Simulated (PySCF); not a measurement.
Gas-phase reaction: 2 BF3.NH3 + 3 BH2F ⇌ 3 BF3 + 4 H2 + 2 HBNH

Computed with PySCF and rigid-rotor harmonic-oscillator thermochemistry at 1 bar. † marks an energy on the PBE0/def2-TZVP geometry and frequencies; other levels use their own. CCSD(T) freezes the core. 6-31G* has spherical d functions here. All species are closed-shell singlets. B3LYP is the form with VWN-RPA correlation. Adducts (BF3.NH3) have no counterpoise correction, and HF, PBE, BLYP, B3LYP and PBE0 lack dispersion. BF3.NH3, BH2F, HBNH: computed as isolated molecules; such fragments, hydroxides, amides, oligomers or adducts are transient or little studied in the gas. CCSD(T) isn't extrapolated to the basis-set limit; its ΔH°(298 K) is 154.7 kJ in def2-SVP and 156.1 kJ in def2-TZVPP. The harmonic model lacks anharmonicity and excited electronic states, which grow with temperature; levels with a mode under 35 cm⁻¹ are left out. Internal rotation in BF3.NH3 is treated as a harmonic vibration of one conformer, which makes the entropy rough.

ΔH° and ΔS° at 298 K: B3LYP/6-31G* 144 kJ, 433 J/K; B3LYP/def2-TZVP† 117 kJ, 436 J/K; CCSD(T)/def2-SVP† 155 kJ, 436 J/K.

Problem. With the heat capacities included, give log10 K (1 bar) at 500, 600, 800, 1600, 1800 K from B3LYP/6-31G*, B3LYP/def2-TZVP†, CCSD(T)/def2-SVP†.

Solution. 
| T (K) | B3LYP/6-31G* | B3LYP/def2-TZVP† | CCSD(T)/def2-SVP† |
|---|---|---|---|
| 500 | 8.0 | 11.0 | 7.0 |
| 600 | 10.8 | 13.3 | 10.0 |
| 800 | 14.3 | 16.2 | 13.7 |
| 1600 | 19.7 | 20.7 | 19.4 |
| 1800 | 20.2 | 21.1 | 20.0 |
